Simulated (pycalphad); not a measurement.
An equivalent pycalphad script:

```python
from pycalphad import Database, equilibrium, calculate, variables as v
import numpy as np
db = Database('COST507.tdb')
comps = ['ZN', 'SN', 'VA']
phases = ['BCT_A5', 'HCP_ZN', 'LIQUID']
eq = equilibrium(db, comps, phases, {v.X('SN'): 0.0028, v.T: np.arange(850, 299, -10), v.P: 101325, v.N: 1}, output=['HM', 'SM'])
```

Computed with pycalphad from the COST 507 light-alloy database (1999), at 1 atm. The data set is of 1999 and partly superseded. Phase fractions are per mole of atoms.

Results at three of the temperatures:

```
T = 760.00 K, P = 101325 Pa, N = 1 mol of atoms
G = -39118 J/mol, H = 20283 J/mol, S = 78.16 J/(mol K)  (SER reference)
chemical potentials (J/mol): Zn -39012, Sn -76809
phase             fraction      x(Zn)      x(Sn)
LIQUID              1.0000     0.9972     0.0028
```

```
T = 440.00 K, P = 101325 Pa, N = 1 mol of atoms
G = -19087 J/mol, H = 3700 J/mol, S = 51.79 J/(mol K)  (SER reference)
chemical potentials (J/mol): Zn -19075, Sn -23352
phase             fraction      x(Zn)      x(Sn)
HCP_ZN              0.9974     0.9998   0.000239
BCT_A5              0.0026     0.0049     0.9951
```

```
T = 420.00 K, P = 101325 Pa, N = 1 mol of atoms
G = -18064 J/mol, H = 3165 J/mol, S = 50.54 J/(mol K)  (SER reference)
chemical potentials (J/mol): Zn -18053, Sn -22120
phase             fraction      x(Zn)      x(Sn)
HCP_ZN              0.9973     0.9999   0.000147
BCT_A5              0.0027     0.0043     0.9957
```

Changes of the phase set, refined by bisection:

```
T (K)       phases above         phases below
-----  -----------------  -------------------
691.2             liquid    hcp (Zn) + liquid
471.7  hcp (Zn) + liquid  bct (Sn) + hcp (Zn)
```

HCP_ZN is hcp (Zn); BCT_A5 is bct (Sn).
